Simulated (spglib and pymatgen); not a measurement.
## LaIn$_{3}$: one structure

```
LaIn3
1.0
    4.77405     0.00000     0.00000
    0.00000     4.77405     0.00000
    0.00000     0.00000     4.77405
La In
1 3
Direct
  0.00000   0.00000   0.00000
  0.50000   0.00000   0.50000
  0.00000   0.50000   0.50000
  0.50000   0.50000   0.00000
```

Compute the reciprocal basis b1, b2, b3 (a_i·b_j = 2π δ_ij).

rows in 1/Å:
```
1.3161  0.0000  0.0000
0.0000  1.3161  0.0000
0.0000  0.0000  1.3161
```

Zone volume 2.280 Å⁻³.

How many irreducible k-points remain of a Γ-centred 10×10×10 mesh, with time reversal?

56 of 1000.

Which high-symmetry points and path would a band plot use?

One answer among several that fit: the path of Hinuma et al. (seekpath, lattice type cP2): Γ–X, X–M, M–Γ, Γ–R, R–X, R–M.

```
point      k1      k2      k3
-----  ------  ------  ------
Γ      0.0000  0.0000  0.0000
X      0.0000  0.5000  0.0000
M      0.5000  0.5000  0.0000
R      0.5000  0.5000  0.5000
```

The structure is the DFT-relaxed one (GGA, GGA+U or r2SCAN) of Materials Project entry mp-20729. By spglib and pymatgen, symprec 0.01 Å.
